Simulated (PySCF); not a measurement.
Gas-phase reaction: 2 Ga(CH3)2NH2 + C2H2 (acetylene) → 2 GaH3 + 2 CH3CN + C2H6

Energies from PySCF, thermal terms from the rigid-rotor harmonic-oscillator model, ideal gas at 1 bar. † marks an energy on the PBE0/def2-TZVP geometry and frequencies; other levels use their own. MP2 freezes the core. 6-31G* has spherical d functions here. All species are closed-shell singlets. B3LYP is the form with VWN-RPA correlation. Ga: all electrons, no relativistic terms. Methyl groups turn as free rotors in Ga(CH3)2NH2. Ga(CH3)2NH2, GaH3: computed as isolated molecules; such fragments, hydroxides, amides, oligomers or adducts are transient or little studied in the gas. MP2 isn't extrapolated to the basis-set limit; its ΔH°(298 K) is 158.4 kJ in def2-SVP and 249.2 kJ in def2-TZVPP. The harmonic model lacks anharmonicity and excited electronic states, which grow with temperature; levels with a mode under 35 cm⁻¹ are left out. Internal rotation in C2H6 is treated as a harmonic vibration of one conformer, which makes the entropy rough.

```
level               ΔE electronic, kJ  ΔH°(298 K), kJ  ΔS°(298 K), J/K  ΔG°(1600 K), kJ
------------------  -----------------  --------------  ---------------  ---------------
B3LYP/6-31G*                      153             109              231             -228
B3LYP/def2-TZVP†                  210             168              237             -178
M06-2X/def2-TZVP†                 299             257              237              -89
MP2/def2-TZVPP†                   292             249              237              -96
PBE/def2-SVP                      220             176              235             -167
PBE/def2-TZVP†                    244             201              237             -144
PBE0/def2-SVP†                    235             192              237             -153
PBE0/def2-TZVP                    257             214              237             -131
r2SCAN/def2-TZVP†                 265             222              237             -123
LDA/def2-TZVP†                    336             293              237              -52
ωB97X-V/def2-TZVP†                246             204              237             -142
```
ΔH° is lowest at B3LYP/6-31G* and highest at LDA/def2-TZVP†. No reference value is set beside these.
